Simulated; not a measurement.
The crystal is K2ZrI3Br3 (vacancy-ordered double perovskite-derived) (R3m).

The structure is trigonal, space group R3m (No. 160). The conventional cell has a = 7.837 Å, b = 7.837 Å, c = 18.839 Å, α = 90.00°, β = 90.00°, γ = 120.00°. Nearest to K lie 6 I at 3.85 to 3.89 Å and 6 Br at 3.92 Å. Nearest to K lie 6 Br at 3.80 to 3.94 Å and 6 I at 3.92 Å. Nearest to Zr lie 3 Br at 2.61 Å and 3 I at 2.87 Å. Nearest to I lie 1 Zr at 2.87 Å and 4 K at 3.85 to 3.92 Å. Nearest to Br lie 1 Zr at 2.61 Å and 4 K at 3.80 to 3.94 Å. It derives from K2ZrI6. Farther neighbours and most contacts between anions are not listed.

```yaml
crystal:
  lattice:
    - [3.91840, 2.26229, 6.27960]
    - [-3.91840, 2.26229, 6.27960]
    - [0.00000, -4.52458, 6.27960]
  atoms:
    - { symbol: K, position: [0.74961, 0.74961, 0.74961] }
    - { symbol: K, position: [0.25555, 0.25555, 0.25555] }
    - { symbol: Zr, position: [0.00654, 0.00654, 0.00654] }
    - { symbol: I, position: [0.74612, 0.25053, 0.74612] }
    - { symbol: Br, position: [0.75856, 0.24348, 0.24348] }
    - { symbol: I, position: [0.25053, 0.74612, 0.74612] }
    - { symbol: Br, position: [0.24348, 0.75856, 0.24348] }
    - { symbol: Br, position: [0.24348, 0.24348, 0.75856] }
    - { symbol: I, position: [0.74612, 0.74612, 0.25053] }
```

The structure was relaxed with PBE-D3(BJ). The runs that relaxed it are not among those shown. Spin-orbit coupling is left out unless a run names it.

Gaps computed with an electronic-structure code without a self-energy: PBE 1.77 eV.

**Question.** Estimate the G0W0@PBE gap with 2×2×2 mesh, 1681 empty bands, screening to 170 eV, PAW set soft_1 files.

About 3.45 eV: on its mesh the run moves the gap from 1.73 eV by +1.72 eV. Bands and cutoff are finite, so the gap is not at the basis limit. The miss can reach some tenths of an eV and take either sign; the mesh is an error of its own. The 2×2×2 mesh is coarse for this cell (its supercell is 15 Å along the shortest edge). The RPA ε∞ on it, from the PBE start, is 4.49 and 5.00; such meshes misread the long-range screening, most where the gap is narrow. The many-body steps are scalar-relativistic: spin-orbit coupling is not in them.

Measured cost of this study's runs, whether or not they are used above (PBE, K2ZrI3Br3, 9 atoms, cutoff 420 eV), all on 1 × NVIDIA H100 80GB HBM3 (shared by up to 6 runs) with 2 threads of AMD EPYC 7R13 (Zen 3), shared host:

| run | k-mesh | empty bands | screening cutoff | frequencies | wall time |
| --- | --- | --- | --- | --- | --- |
| SCF and bands | 4×4×4 | – | – | – | 16 s |
| G0W0 | 2×2×2 | 1681 | 170 eV | contour deformation | 34 s |

[Paths, hosts, dates, memory and timing lines, banners, echoed tables and standing remarks are left out of the program output.]

[Logs are printed without paths, hosts, clocks, repeated set-up lines and the standing remarks that a program may print on its own settings, such as how far it seeks lower states.]

[Runs of the session that timed out or met a known fault of the program may be left out.]

[Cells called generated may have been cut or substituted from an entry of the Crystallography Open Database or the Materials Project.]

[Hosts, paths, dates, database ids (printed as entryN), source tags and the programs' standing remarks are cut or masked in the printed files.]
